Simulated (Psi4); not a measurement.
dichlorodifluoromethane (CCl2F2), singlet (typed; the unrestricted solution is spin-contaminated), at a GFN2-xTB geometry, with bond 1-2 at 2.2 times its length; HF/3-21G (Psi4 1.11).

Psi4 was given this input:
```
memory 2 GB

molecule {
0 1
  F    -0.13322802   -2.19906449   -2.23897991
  C    -0.02772612   -0.33888056    0.01794289
  F    -0.10865886   -1.06866927    1.12722657
  Cl   -1.40522901    0.77404077   -0.06366532
  Cl    1.51260667    0.53837542   -0.00582389
}

set basis 3-21g
set reference uhf
set stability_analysis follow
set scf_type pk

energy('scf')
print_variables()
```

Question: Predict the main parts of the log of this Psi4 run.

Answer: 
```
   => Loading Basis Set <=

    Name: 3-21G
    Role: ORBITAL
    Keyword: BASIS

         ---------------------------------------------------------
                                   SCF
               by Justin Turney, Rob Parrish, Andy Simmonett
                          and Daniel G. A. Smith
                              UHF Reference
         ---------------------------------------------------------

  ==> Geometry <==

    Molecular point group: c1
    Full point group: C1

    Geometry (in Angstrom), charge = 0, multiplicity = 1:

       Center              X                  Y                   Z               Mass
    ------------   -----------------  -----------------  -----------------  -----------------
         F           -0.123445145033    -2.030183978210    -2.044405545127    18.998403162730
         C           -0.017943245033    -0.170000048210     0.212517254873    12.000000000000
         F           -0.098875985033    -0.899788758210     1.321800934873    18.998403162730
         CL          -1.395446135033     0.942921281790     0.130909044873    34.968852682000
         CL           1.522389544967     0.707255931790     0.188750474873    34.968852682000

  Running in c1 symmetry.

  Rotational constants: A =      0.07950  B =      0.06551  C =      0.04885 [cm^-1]
  Rotational constants: A =   2383.40115  B =   1963.91200  C =   1464.58053 [MHz]
  Nuclear repulsion =  261.528929565232943

  Charge       = 0
  Multiplicity = 1
  Electrons    = 58
  Nalpha       = 29
  Nbeta        = 29

  ==> Algorithm <==

  SCF Algorithm Type is PK.
  DIIS enabled.
  MOM disabled.
  Fractional occupation disabled.
  Guess Type is SAD.
  Energy threshold   = 1.00e-06
  Density threshold  = 1.00e-06
  Integral threshold = 1.00e-12

  ==> Primary Basis <==

  Basis Set: 3-21G
    Blend: 3-21G
    Number of shells: 29
    Number of basis functions: 53
    Number of Cartesian functions: 53
    Spherical Harmonics?: false
    Max angular momentum: 1

  ==> Integral Setup <==

  Using in-core PK algorithm.
   Calculation information:
      Number of atoms:                   5
      Number of AO shells:              29
      Number of primitives:             57
      Number of atomic orbitals:        53
      Number of basis functions:        53

      Integral cutoff                 1.00e-12
      Number of threads:                 1

  Performing in-core PK
  Using 2049192 doubles for integral storage.
  We computed 62220 shell quartets total.
  Whereas there are 94830 unique shell quartets.

  ==> DiskJK: Disk-Based J/K Matrices <==

    J tasked:                  Yes
    K tasked:                  Yes
    wK tasked:                  No
    Schwarz Cutoff:          1E-12

  Minimum eigenvalue in the overlap matrix is 3.3434455906E-02.
  Reciprocal condition number of the overlap matrix is 1.0095146766E-02.
    Using symmetric orthogonalization.

  ==> Pre-Iterations <==

  SCF Guess: Superposition of Atomic Densities via on-the-fly atomic UHF (no occupation information).

   -------------------------
    Irrep   Nso     Nmo
   -------------------------
     A         53      53
   -------------------------
    Total      53      53
   -------------------------

  ==> Iterations <==

                        Total Energy        Delta E     RMS |[F,P]|

   @UHF iter SAD: -1148.96942382879752   -1.14897e+03   0.00000e+00
   @UHF iter   1: -1149.32001521109464   -3.50591e-01   1.45103e-02 ADIIS/DIIS
   @UHF iter   2: -1144.24657140087993    5.07344e+00   4.21066e-02 ADIIS/DIIS
   @UHF iter   3: -1149.57588088738476   -5.32931e+00   6.44890e-03 ADIIS/DIIS
   @UHF iter   4: -1149.63061832129915   -5.47374e-02   3.48945e-03 ADIIS/DIIS
   @UHF iter   5: -1149.69198055150014   -6.13622e-02   3.46048e-03 ADIIS/DIIS
   @UHF iter   6: -1149.70058445559835   -8.60390e-03   1.76532e-03 ADIIS/DIIS
   @UHF iter   7: -1149.70486345173299   -4.27900e-03   7.79383e-04 ADIIS/DIIS
   @UHF iter   8: -1149.70539440629955   -5.30955e-04   1.50573e-04 ADIIS/DIIS
   @UHF iter   9: -1149.70545009997295   -5.56937e-05   6.30263e-05 DIIS
   @UHF iter  10: -1149.70549366337286   -4.35634e-05   4.93095e-05 DIIS
   @UHF iter  11: -1149.70557778125772   -8.41179e-05   3.53928e-05 DIIS
   @UHF iter  12: -1149.70562679035470   -4.90091e-05   3.60393e-05 DIIS
   @UHF iter  13: -1149.70563041730725   -3.62695e-06   4.12996e-06 DIIS
   @UHF iter  14: -1149.70563084377432   -4.26467e-07   7.80266e-07 DIIS
  Energy and wave function converged.

    Negative totally symmetric eigenvalue detected: -0.395354
    Wavefunction unstable!
    Lowest UHF->UHF stability eigenvalues:
       A -0.395354

    Rotating orbitals by 0.5 * pi / 2 radians along unstable eigenvector.
    Running SCF again with the rotated orbitals.
   @UHF iter  15: -1149.68184661127157   -1.14968e+03   7.91607e-03 ADIIS/DIIS
   @UHF iter  16: -1149.87693035388838   -1.95084e-01   3.46985e-03 ADIIS/DIIS
   @UHF iter  17: -1149.89641832058351   -1.94880e-02   8.07298e-04 ADIIS/DIIS
   @UHF iter  18: -1149.89858364403040   -2.16532e-03   2.74977e-04 ADIIS/DIIS
   @UHF iter  19: -1149.89871887715140   -1.35233e-04   1.02094e-04 ADIIS/DIIS
   @UHF iter  20: -1149.89875870556966   -3.98284e-05   4.97046e-05 DIIS
   @UHF iter  21: -1149.89877385629438   -1.51507e-05   2.97064e-05 DIIS
   @UHF iter  22: -1149.89878127037468   -7.41408e-06   1.53885e-05 DIIS
   @UHF iter  23: -1149.89878354686130   -2.27649e-06   5.60245e-06 DIIS
   @UHF iter  24: -1149.89878382509460   -2.78233e-07   1.99915e-06 DIIS
   @UHF iter  25: -1149.89878385517409   -3.00795e-08   7.14600e-07 DIIS
    Negative totally symmetric eigenvalue detected: -0.000308
    Wavefunction unstable!
    Lowest UHF->UHF stability eigenvalues:
       A -0.000308

    Rotating orbitals by 0.5 * pi / 2 radians along unstable eigenvector.
    There's still a negative eigenvalue. Try modifying FOLLOW_STEP_SCALE
    or increasing MAX_ATTEMPTS (not available for PK integrals).

  ==> Post-Iterations <==

   @Spin Contamination Metric:   1.009371912E+00
   @S^2 Expected:                0.000000000E+00
   @S^2 Observed:                1.009371912E+00
   @S   Expected:                0.000000000E+00
   @S   Observed:                0.000000000E+00

    Orbital Energies [Eh]
    ---------------------

    Alpha Occupied:

       1A   -104.152305     2A   -104.152032     3A    -26.247050
       4A    -26.207422     5A    -11.451402     6A    -10.550444
       7A    -10.549516     8A     -8.014362     9A     -8.014328
      10A     -8.009097    11A     -8.008955    12A     -8.008444
      13A     -8.008286    14A     -1.700430    15A     -1.444424
      16A     -1.238488    17A     -1.148774    18A     -0.912534
      19A     -0.780352    20A     -0.759805    21A     -0.735112
      22A     -0.648083    23A     -0.648022    24A     -0.588270
      25A     -0.579863    26A     -0.524171    27A     -0.504949
      28A     -0.481683    29A     -0.441406

    Alpha Virtual:

      30A      0.108575    31A      0.129698    32A      0.181218
      33A      0.319652    34A      0.594230    35A      0.705330
      36A      0.739171    37A      0.744972    38A      0.755429
      39A      0.781262    40A      0.802572    41A      0.892509
      42A      0.928229    43A      0.936126    44A      1.045356
      45A      1.675845    46A      2.178142    47A      2.178715
      48A      2.232335    49A      2.286147    50A      2.349934
      51A      2.394968    52A      3.270251    53A      3.916172

    Beta Occupied:

       1A   -104.151369     2A   -104.151096     3A    -26.250523
       4A    -26.242497     5A    -11.422560     6A    -10.549407
       7A    -10.548471     8A     -8.013087     9A     -8.013084
      10A     -8.007907    11A     -8.007746    12A     -8.006182
      13A     -8.006078    14A     -1.685421    15A     -1.629794
      16A     -1.214619    17A     -1.138626    18A     -0.869412
      19A     -0.800481    20A     -0.750536    21A     -0.720927
      22A     -0.700929    23A     -0.700882    24A     -0.688903
      25A     -0.559575    26A     -0.535669    27A     -0.522431
      28A     -0.494371    29A     -0.480565

    Beta Virtual:

      30A      0.039820    31A      0.152821    32A      0.228611
      33A      0.356828    34A      0.601483    35A      0.708131
      36A      0.745195    37A      0.753148    38A      0.769010
      39A      0.789247    40A      0.806492    41A      0.938413
      42A      0.938589    43A      0.997480    44A      1.063279
      45A      1.704325    46A      2.103435    47A      2.149804
      48A      2.150388    49A      2.275996    50A      2.289521
      51A      2.397742    52A      3.199949    53A      3.926188

    Final Occupation by Irrep:
              A
    DOCC [    29 ]
    SOCC [     0 ]
    NA   [    29 ]
    NB   [    29 ]

  @UHF Final Energy: -1149.89878385517409

   => Energetics <=

    Nuclear Repulsion Energy =            261.5289295652329429
    One-Electron Energy =               -2113.4822662342603508
    Two-Electron Energy =                 702.0545528138534337
    Total Energy =                      -1149.8987838551740879

  UHF NO Occupations:
  HONO-2 :   27  A 1.9987641
  HONO-1 :   28  A 1.9983943
  HONO-0 :   29  A 1.0924378
  LUNO+0 :   30  A 0.9075622
  LUNO+1 :   31  A 0.0016057
  LUNO+2 :   32  A 0.0012359
  LUNO+3 :   33  A 0.0007595

Computation Completed

Properties will be evaluated at   0.000000,   0.000000,   0.000000 [a0]

Properties computed using the SCF density matrix

 Multipole Moments:

 ------------------------------------------------------------------------------------
     Multipole            Electronic (a.u.)      Nuclear  (a.u.)        Total (a.u.)
 ------------------------------------------------------------------------------------

 L = 1.  Multiply by 2.5417464519 to convert [e a0] to [Debye]
 Dipole X            :         -0.0933574            0.0935194            0.0001620
 Dipole Y            :         -1.3089382            1.2533754           -0.0555627
 Dipole Z            :         -0.6235969            0.3890452           -0.2345516
 Magnitude           :                                                    0.2410430

 ------------------------------------------------------------------------------------

  Variable Map:
  ----------------------------------------------------------------------------
  "CURRENT ENERGY"           =>   -1149.898783855174
  "CURRENT REFERENCE ENERGY" =>   -1149.898783855174
  "DD SOLVATION ENERGY"      =>       0.000000000000
  "HF KINETIC ENERGY"        =>    1148.820724609138
  "HF POTENTIAL ENERGY"      =>   -2298.719508464312
  "HF TOTAL ENERGY"          =>   -1149.898783855174
  "HF VIRIAL RATIO"          =>       2.000938405117
  "NUCLEAR REPULSION ENERGY" =>     261.528929565233
  "ONE-ELECTRON ENERGY"      =>   -2113.482266234260
  "PCM POLARIZATION ENERGY"  =>       0.000000000000
  "PE ENERGY"                =>       0.000000000000
  "SCF ITERATION ENERGY"     =>   -1149.898783855174
  "SCF ITERATIONS"           =>      25.000000000000
  "SCF TOTAL ENERGY"         =>   -1149.898783855174
  "TWO-ELECTRON ENERGY"      =>     702.054552813853

  Array Variable Map:
  ----------------------------------------------------------------------------
  "CURRENT DIPOLE"           =>       0.000161950773 ... -0.234551639784 1 by 3
  "SCF DIPOLE"               =>       0.000161950773 ... -0.234551639784 1 by 3
  "SCF STABILITY EIGENVALUES" =>      -0.000308458770 ... -0.000308458770 1 by 1
  "SCF TOTAL ENERGIES"       =>   -1148.969423828798 ... -1149.898783855174 1 by 26
```

Convergence was not reached.
